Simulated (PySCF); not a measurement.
Gas-phase reaction: GeI₄ + 3 Br₂ → GeBr₂ + 4 IBr

Method: PySCF energies (xtb for GFN2) plus ideal-gas RRHO corrections (1 bar). † marks an energy on the PBE0/def2-TZVP geometry and frequencies; other levels use their own. MP2 freezes the core. All species are closed-shell singlets. B3LYP is the form with VWN-RPA correlation. I: scalar-relativistic def2 core potential, no spin-orbit coupling. Br, Ge: all electrons, no relativistic terms. MP2 isn't extrapolated to the basis-set limit; its ΔH°(298 K) is 126.9 kJ in def2-SVP and 151.1 kJ in def2-TZVPP. The harmonic model lacks anharmonicity and excited electronic states, which grow with temperature; levels with a mode under 35 cm⁻¹ are left out. Soft modes under 120 cm⁻¹ make the harmonic entropy rough for GeI₄, GeBr₂.

ΔH° and ΔS° at 298 K: B3LYP/def2-TZVP† 37 kJ, 186 J/K; GFN2-xTB 34 kJ, 180 J/K; M06-2X/def2-TZVP† 99 kJ, 186 J/K; MP2/def2-SVP† 127 kJ, 186 J/K; MP2/def2-TZVPP† 151 kJ, 186 J/K.

Question: With the heat capacities included, give log10 K (1 bar) at 500, 800, 1000, 2000, 2500 K from B3LYP/def2-TZVP†, GFN2-xTB, M06-2X/def2-TZVP†, MP2/def2-SVP†, MP2/def2-TZVPP†.

Answer: 
```tsv
T (K)	B3LYP/def2-TZVP†	GFN2-xTB	M06-2X/def2-TZVP†	MP2/def2-SVP†	MP2/def2-TZVPP†
500	5.8	5.8	-0.7	-3.6	-6.2
800	7.1	6.9	3.0	1.2	-0.4
1000	7.5	7.3	4.2	2.8	1.5
2000	8.1	7.8	6.5	5.7	5.1
2500	8.2	7.9	6.9	6.3	5.8
```
